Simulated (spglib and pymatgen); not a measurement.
Space group P2₁/c (No. 14); a = 8.1153 Å, b = 7.5627 Å, c = 14.9375 Å, α = γ = 90.00°, β = 92.73°

| atom | site | symmetry | x | y | z |
|---|---|---|---|---|---|
| Li | 4e | 1 | 0.1496 | 0.0061 | 0.3812 |
| Ga | 4e | 1 | 0.2944 | 0.3273 | 0.0997 |
| I | 4e | 1 | 0.0629 | 0.1800 | 0.1869 |
| I | 4e | 1 | 0.3092 | 0.3212 | 0.4466 |
| I | 4e | 1 | 0.1890 | 0.6463 | 0.0682 |
| I | 4e | 1 | 0.5661 | 0.3166 | 0.1921 |

Question: Which lines does a powder of this crystal give with Mo Kα radiation (λ = 0.71073 Å)?

Answer: Simulated powder pattern, Mo Kα, λ = 0.71073 Å (kinematic, ideal powder, no thermal factors, no anomalous dispersion; the 30 strongest lines at most, above 1 %, up to 2θ = 45°):

```tsv
2θ (°)	I/Imax (%)	hkl
7.37	11	(110)
7.67	10.0	(012)
10.79	42	(020)
10.85	58	(-1 1 3)
11.68	80	(202)
12.20	100	(014)
12.27	86	(121)
12.45	95	(-2 1 2)
15.77	17	(115)
15.92	23	(222)
16.17	17	(-3 1 1)+(214)
18.77	63	(-1 3 3)
18.88	33	(-2 0 6)
20.45	39	(216)
20.65	34	(323)
20.92	38	(410)
21.80	13	(-2 2 6)
21.97	14	(008)+(-2 1 7)
22.02	26	(135)
22.31	29	(-3 3 1)+(-1 0 8)
22.44	16	(-1 2 7)
22.46	19	(141)
22.55	14	(-4 0 4)
22.73	16	(-3 2 5)
23.49	10	(404)
27.77	14	(129)+(-1 0 10)
28.02	16	(343)
28.48	13	(-5 2 3)+(-3 4 4)
31.76	9.2	(612)+(346)
32.95	11	(-3 3 9)
```

The structure is the DFT-relaxed one (GGA, GGA+U or r2SCAN) of Materials Project entry mp-567967. Worked out with spglib and pymatgen to 0.01 Å.
